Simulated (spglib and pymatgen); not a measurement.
Ce(SiPt)$_{2}$ in I4/mmm

Space group I4/mmm (No. 139); a = 4.207 Å, b = 4.207 Å, c = 10.003 Å, α = 90.00°, β = 90.00°, γ = 90.00°

| atom | site | symmetry | x | y | z |
|---|---|---|---|---|---|
| Ce | 2a | 4/mmm | 0.0000 | 0.0000 | 0.0000 |
| Si | 4e | 4mm | 0.0000 | 0.0000 | 0.3820 |
| Pt | 4d | -4m2 | 0.0000 | 0.5000 | 0.2500 |

Task: List all atoms of the conventional cell.

Result: 10 atoms, in fractional coordinates:

```
atom       x       y       z
----  ------  ------  ------
Ce    0.0000  0.0000  0.0000
Ce    0.5000  0.5000  0.5000
Si    0.0000  0.0000  0.3820
Si    0.0000  0.0000  0.6180
Si    0.5000  0.5000  0.1180
Si    0.5000  0.5000  0.8820
Pt    0.0000  0.5000  0.2500
Pt    0.0000  0.5000  0.7500
Pt    0.5000  0.0000  0.2500
Pt    0.5000  0.0000  0.7500
```

Structure: Materials Project mp-5734, relaxed with DFT. (spglib and pymatgen; tolerance 0.01 Å.)
